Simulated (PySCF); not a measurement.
Gas-phase reaction: 2 AlH2Cl = 2 Al + 2 H2 + Cl2

Energies from PySCF, thermal terms from the rigid-rotor harmonic-oscillator model, ideal gas at 1 bar. † marks an energy on the PBE0/def2-TZVP geometry and frequencies; other levels use their own. 6-31G* has spherical d functions here. Open shells (unrestricted): Al (multiplicity 2, electronic degeneracy 6); the rest are closed-shell singlets. Spin-orbit splitting is ignored; it lowers the true energy and changes the entropy of Al. B3LYP is the form with VWN-RPA correlation. AlH2Cl: computed as isolated molecules; such fragments, hydroxides, amides, oligomers or adducts are transient or little studied in the gas. The harmonic model lacks anharmonicity and excited electronic states, which grow with temperature; levels with a mode under 35 cm⁻¹ are left out.

```
level               ΔE electronic, kJ  ΔH°(298 K), kJ  ΔS°(298 K), J/K  ΔG°(1800 K), kJ
------------------  -----------------  --------------  ---------------  ---------------
B3LYP/6-31G*                      875             871              307              302
B3LYP/def2-TZVP†                  876             872              307              305
M06-2X/def2-TZVP†                 900             896              307              329
PBE/def2-TZVP†                    861             856              307              289
ωB97X-V/def2-TZVP†                940             936              307              368
```
ΔH° is lowest at PBE/def2-TZVP† and highest at ωB97X-V/def2-TZVP†. No reference value is set beside these.
